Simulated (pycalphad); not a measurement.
All values are pycalphad results on the COST 507 light-alloy database (1999) (1 atm), not direct measurements. No gas phase is included, though pure Mg would boil below 1500 K. The database dates from 1999; later assessments differ in places, in temperatures and in the compounds included. Diffusion is slow at the low end, where real alloys seldom reach equilibrium.

Molar enthalpy of Cu-3.295Mg (wt.%) in equilibrium (SER reference):

```tsv
T (K)	H (kJ/mol)	phases
1500	43.65	liquid
1420	41.12	liquid
1340	38.59	liquid
1300	37.34	liquid
1260	36.10	liquid
1180	29.23	liquid + fcc
1100	23.87	fcc + liquid
1020	19.40	fcc + liquid
980	16.70	fcc + LAVES_C15
940	15.46	fcc + LAVES_C15
860	13.02	fcc + LAVES_C15
780	10.60	fcc + LAVES_C15
700	8.23	fcc + LAVES_C15
620	5.92	fcc + LAVES_C15
540	3.67	fcc + LAVES_C15
460	1.49	fcc + LAVES_C15
380	-0.61	fcc + LAVES_C15
```

Cooling from 1260 K to 980 K, across the freezing range, releases 19.4 kJ/mol, or 322 J/g. The slope is 31 J/(mol K) in the liquid and 31 J/(mol K) just below the solidus, where it includes any heat of precipitation. Liquidus 1243 K, solidus 999 K. Changes were sought between steps of 40 K, so a narrower field can be missed.

Database names, with the compositions (at.%) that they take in these runs: LAVES_C15: Cu 67-69 Mg 31-33.
